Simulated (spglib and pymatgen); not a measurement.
## Y(NiB)2: one structure

```cif
data_B8Ni8Y4
_chemical_formula_sum 'Y4 Ni8 B8'
_space_group_name_H-M_alt 'C2/c'
_space_group_IT_number 15
_space_group_name_Hall '-C 2yc'
_cell_length_a 8.38086
_cell_length_b 5.27434
_cell_length_c 6.80686
_cell_angle_alpha 90.000
_cell_angle_beta 126.950
_cell_angle_gamma 90.000
loop_
_atom_site_label
_atom_site_type_symbol
_atom_site_symmetry_multiplicity
_atom_site_Wyckoff_symbol
_atom_site_fract_x
_atom_site_fract_y
_atom_site_fract_z
_atom_site_occupancy
Y1 Y 4 e 0.00000 0.11870 0.25000 1
Ni1 Ni 8 f 0.37516 0.09474 0.29993 1
B1 B 8 f 0.17094 0.32635 0.02627 1
```

Q: Compute the powder pattern for Cu Kα radiation (λ = 1.54184 Å).

A: Simulated powder pattern, Cu Kα, λ = 1.54184 Å (kinematic, ideal powder, no thermal factors, no anomalous dispersion; the 30 strongest lines at most, above 1 %, up to 2θ = 90°):

| 2θ (°) | I/Imax (%) | hkl |
|---|---|---|
| 26.62 | 20 | (200) |
| 31.95 | 12 | (-1 1 2) |
| 32.93 | 58 | (002) |
| 37.22 | 40 | (-3 1 1) |
| 37.49 | 69 | (-3 1 2) |
| 37.92 | 100 | (021) |
| 40.41 | 8.4 | (-2 2 1) |
| 44.04 | 35 | (310) |
| 44.74 | 29 | (-3 1 3) |
| 46.61 | 8.4 | (-1 1 3) |
| 52.81 | 13 | (221) |
| 54.80 | 13 | (202) |
| 55.88 | 6.9 | (311)+(-4 0 4) |
| 56.85 | 20 | (-3 1 4) |
| 58.24 | 4.9 | (-5 1 2) |
| 62.12 | 15 | (023) |
| 62.97 | 17 | (-3 3 1) |
| 63.21 | 5.7 | (-5 1 1) |
| 63.58 | 6.0 | (-1 1 4) |
| 68.38 | 15 | (-3 3 3) |
| 69.14 | 4.5 | (-6 0 2) |
| 69.83 | 9.4 | (-6 0 4) |
| 71.56 | 6.1 | (040) |
| 72.85 | 6.3 | (510) |
| 77.31 | 10 | (-6 2 3) |
| 77.34 | 4.6 | (331) |
| 81.04 | 6.4 | (042) |
| 82.75 | 8.6 | (223) |
| 87.27 | 8.4 | (-6 2 5) |
| 89.31 | 4.0 | (-6 0 6) |

The structure is the DFT-relaxed one (GGA, GGA+U or r2SCAN) of Materials Project entry mp-1079994. Worked out with spglib and pymatgen to 0.01 Å.
